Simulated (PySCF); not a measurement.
Gas-phase reaction: 2 H3SiNH2 = N2 + 4 H2 + 2 SiH

Method: PySCF energies (xtb for GFN2) plus ideal-gas RRHO corrections (1 bar). † marks an energy on the PBE0/def2-TZVP geometry and frequencies; other levels use their own. MP2 and CCSD(T) freeze the core. 6-31G* has spherical d functions here. Open shells (unrestricted): SiH (multiplicity 2, electronic degeneracy 4); the rest are closed-shell singlets. GFN2 has no spin-polarisation term. Spin-orbit splitting is ignored; it lowers the true energy and changes the entropy of SiH. H3SiNH2: computed as isolated molecules; such fragments, hydroxides, amides, oligomers or adducts are transient or little studied in the gas. MP2 isn't extrapolated to the basis-set limit; its ΔH°(298 K) is 786.1 kJ in def2-SVP and 856.0 kJ in def2-TZVPP. CCSD(T) isn't extrapolated to the basis-set limit; its ΔH°(298 K) is 745.5 kJ in def2-SVP and 810.1 kJ in def2-TZVPP. The harmonic model lacks anharmonicity and excited electronic states, which grow with temperature; levels with a mode under 35 cm⁻¹ are left out. Internal rotation in H3SiNH2 is treated as a harmonic vibration of one conformer, which makes the entropy rough. Warning, large T1 diagnostic: SiH (CCSD(T)/def2-TZVPP†).

| level | ΔE electronic, kJ | ΔH°(298 K), kJ | ΔS°(298 K), J/K | ΔG°(1600 K), kJ |
|---|---|---|---|---|
| CCSD(T)/def2-SVP† | 831 | 746 | 581 | -215 |
| CCSD(T)/def2-TZVPP† | 896 | 810 | 581 | -150 |
| GFN2-xTB | 1317 | 1221 | 586 | 258 |
| HF/6-31G* | 778 | 683 | 583 | -289 |
| MP2/def2-SVP† | 872 | 786 | 581 | -174 |
| MP2/def2-TZVPP† | 942 | 856 | 581 | -104 |
| PBE/def2-TZVP† | 915 | 829 | 581 | -131 |
| PBE0/def2-SVP† | 964 | 879 | 581 | -82 |
| LDA/def2-TZVP† | 1121 | 1035 | 581 | 74 |
| ωB97X-V/def2-TZVP† | 963 | 877 | 581 | -84 |
ΔH° is lowest at HF/6-31G* and highest at GFN2-xTB. No reference value is set beside these.
